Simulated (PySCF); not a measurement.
Gas-phase reaction: GeH2Cl2 + 2 Cl + GeCl2 → 2 GeHCl3

Energies from PySCF, thermal terms from the rigid-rotor harmonic-oscillator model, ideal gas at 1 bar. † marks an energy on the PBE0/def2-TZVP geometry and frequencies; other levels use their own. MP2 and CCSD(T) freeze the core. Open shells (unrestricted): Cl (multiplicity 2); the rest are closed-shell singlets. Spin-orbit splitting is ignored; it lowers the true energy and changes the entropy of Cl. Ge: all electrons, no relativistic terms. MP2 isn't extrapolated to the basis-set limit. CCSD(T) isn't extrapolated to the basis-set limit.

PBE/def2-SVP gives ΔH°(298 K) = -587 kJ.

Problem. What do MP2/def2-TZVPP†, HF/def2-TZVP†, CCSD(T)/def2-SVP† give?

Solution. MP2/def2-TZVPP†: -637 kJ; HF/def2-TZVP†: -444 kJ; CCSD(T)/def2-SVP†: -549 kJ. For scale, ΔH°(298 K) is -587 kJ at this level, -597 kJ at ωB97M-V/def2-TZVP†, and runs from -697 to -408 kJ over the 20 levels computed († marks an energy on the PBE0/def2-TZVP geometry).
